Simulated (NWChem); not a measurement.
# C₄H₅FO; SMILES C1(=O)CC(C1)F

```xyz
11

O     -0.0036     2.3039     0.0000
C      0.0025     1.1097     0.0000
C     -0.0581     0.0506     1.0958
C     -0.4572    -0.9533     0.0000
F      0.2453    -2.1225     0.0000
C     -0.0581     0.0506    -1.0958
H      0.9519    -0.1811     1.4740
H     -0.7317     0.2285     1.9466
H     -1.5330    -1.1917     0.0000
H     -0.7317     0.2285    -1.9466
H      0.9519    -0.1811    -1.4740
```
Atoms are numbered in this order, from 1.

All runs: NWChem. Pople sets run with spherical d functions. Coordinates come from a PBE0/def2-SVP optimisation. Level: PBE/6-31G* with SMD (1 M gas to 1 M solution), gas-phase geometry.

```json
[
 {"solvent": "water", "dielectric constant": "78.4", "solvation free energy (kcal/mol)": "-3.5", "cavity-dispersion-structure term (kcal/mol)": "3.7", "dipole in solution (D)": "2.14"},
 {"solvent": "ethylene glycol", "dielectric constant": "40.2", "solvation free energy (kcal/mol)": "-3.2", "cavity-dispersion-structure term (kcal/mol)": "3.9", "dipole in solution (D)": "2.13"},
 {"solvent": "diethyl ether", "dielectric constant": "4.24", "solvation free energy (kcal/mol)": "-6.6", "cavity-dispersion-structure term (kcal/mol)": "-2.7", "dipole in solution (D)": "1.68"},
 {"solvent": "ethanol", "dielectric constant": "24.9", "solvation free energy (kcal/mol)": "-6.0", "cavity-dispersion-structure term (kcal/mol)": "0.6", "dipole in solution (D)": "2.05"},
 {"solvent": "1-octanol", "dielectric constant": "9.86", "solvation free energy (kcal/mol)": "-5.3", "cavity-dispersion-structure term (kcal/mol)": "0.8", "dipole in solution (D)": "2.00"}
]
```
